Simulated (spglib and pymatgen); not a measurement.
**KPb in I4₁/acd**

Space group I4₁/acd, origin choice 1 (No. 142); a = 11.6093 Å, b = 11.6093 Å, c = 19.0131 Å, α = 90.00°, β = 90.00°, γ = 90.00°

| atom | site | symmetry | x | y | z |
|---|---|---|---|---|---|
| K | 16e | .2. | 0.2500 | 0.1313 | 0.1250 |
| K | 16f | ..2 | 0.1229 | 0.1229 | 0.7500 |
| Pb | 32g | 1 | 0.0619 | 0.3810 | 0.1916 |

Question: Decompose the zone-centre vibrations into irreducible representations and say which are IR or Raman active.

Answer: Point group 4/mmm, 32 atoms in the primitive cell, 96 modes. Γ = 5A1g + 7A2g + 6B1g + 6B2g + 12Eg + 5A1u + 7A2u + 6B1u + 6B2u + 12Eu. Acoustic: A2u + Eu. IR active: 6A2u + 11Eu. Raman active: 5A1g + 6B1g + 6B2g + 12Eg. Silent: 7A2g + 5A1u + 6B1u + 6B2u. (Labels as in phonopy's character tables, standard setting.)

The structure is the DFT-relaxed one (GGA, GGA+U or r2SCAN) of Materials Project entry mp-21526. Analysis: spglib and pymatgen, 0.01 Å.
